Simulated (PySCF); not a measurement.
Gas-phase reaction: SrF2 → SrF + F

Method: PySCF energies (xtb for GFN2) plus ideal-gas RRHO corrections (1 bar). Table values come from the NASA 1993 polynomials. † marks an energy on the PBE0/def2-TZVP geometry and frequencies; other levels use their own. CCSD(T) freezes the core. Open shells (unrestricted): SrF (multiplicity 2), F (multiplicity 2, electronic degeneracy 6); the rest are closed-shell singlets. GFN2 has no spin-polarisation term. Spin-orbit splitting is ignored; it lowers the true energy and changes the entropy of F. B3LYP is the form with VWN-RPA correlation. Sr: scalar-relativistic def2 core potential, no spin-orbit coupling. CCSD(T) isn't extrapolated to the basis-set limit; its ΔH°(298 K) is 510.5 kJ in def2-SVP and 533.2 kJ in def2-TZVPP. The harmonic model lacks anharmonicity and excited electronic states, which grow with temperature; levels with a mode under 35 cm⁻¹ are left out. Soft modes under 120 cm⁻¹ make the harmonic entropy rough for SrF2. The table's entry may be an old estimate for SrF2, SrF (not checked at source).

| level | ΔH°(298 K), kJ | minus table | ΔG°(2500 K), kJ |
|---|---|---|---|
| table | 550.9 | - | 277.1 |
| B3LYP/def2-TZVP† | 546.5 | -4.4 | 261.5 |
| CCSD(T)/def2-TZVPP† | 533.2 | -17.7 | 248.2 |
| GFN2-xTB | 373.6 | -177.3 | 97.7 |
| M06-2X/def2-TZVP† | 546.7 | -4.2 | 261.7 |
| PBE/def2-SVP | 573.5 | 22.6 | 288.8 |
| PBE0/def2-SVP† | 542.8 | -8.1 | 257.8 |
| PBE0/def2-TZVP | 540.5 | -10.4 | 255.6 |
| r2SCAN/def2-TZVP† | 557.8 | 6.9 | 272.8 |
| ωB97X-V/def2-TZVP† | 565.0 | 14.1 | 280.0 |
